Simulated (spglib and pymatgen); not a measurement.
Space group P4₁22 (No. 91); a = b = 7.153 Å, c = 8.716 Å, α = β = γ = 90.00°

```
atom  site  symmetry       x       y       z
----  ----  --------  ------  ------  ------
Ag      4a       .2.  0.0000  0.7377  0.0000
Ag      4a       .2.  0.0000  0.1804  0.0000
Ag      4b       .2.  0.5000  0.2012  0.5000
Sb      4b       .2.  0.5000  0.7213  0.5000
O       8d         1  0.5163  0.3043  0.2304
O       8d         1  0.3043  0.0864  0.0162
```

**Question.** Decompose the zone-centre vibrations into irreducible representations and say which are IR or Raman active.

**Answer.** Point group 422, 32 atoms in the primitive cell, 96 modes. Γ = 10A1 + 14A2 + 10B1 + 14B2 + 24E. Acoustic: A2 + E. IR active: 13A2 + 23E. Raman active: 10A1 + 10B1 + 14B2 + 23E. Silent: none. (Labels as in phonopy's character tables, standard setting.)

The structure is the DFT-relaxed one (GGA, GGA+U or r2SCAN) of Materials Project entry mp-1202934. Worked out with spglib and pymatgen to 0.01 Å.
